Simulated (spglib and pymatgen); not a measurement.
Space group Pm-3m (No. 221); a = b = c = 3.8399 Å, α = β = γ = 90.00°

| atom | site | symmetry | x | y | z |
|---|---|---|---|---|---|
| Cr | 3c | 4/mm.m | 0.0000 | 0.5000 | 0.5000 |
| Pd | 1a | m-3m | 0.0000 | 0.0000 | 0.0000 |
| N | 1b | m-3m | 0.5000 | 0.5000 | 0.5000 |

Problem. What layers does a cut along (111) meet, and what is the surface unit cell?

Solution. Surface mesh 5.430 Å × 5.430 Å, angle 120.0°, area 25.54 Å². The stacking repeats (up to a lateral shift) every 2.217 Å. Layers (atoms within 0.1 Å grouped), per mesh:

| layer | height (Å) | atoms | gap to next (Å) |
|---|---|---|---|
| 1 | 0.00 | N | 1.11 |
| 2 | 1.11 | Pd Cr3 | 1.11 |

The structure is the DFT-relaxed one (GGA, GGA+U or r2SCAN) of Materials Project entry mp-10373. By spglib and pymatgen, symprec 0.01 Å.
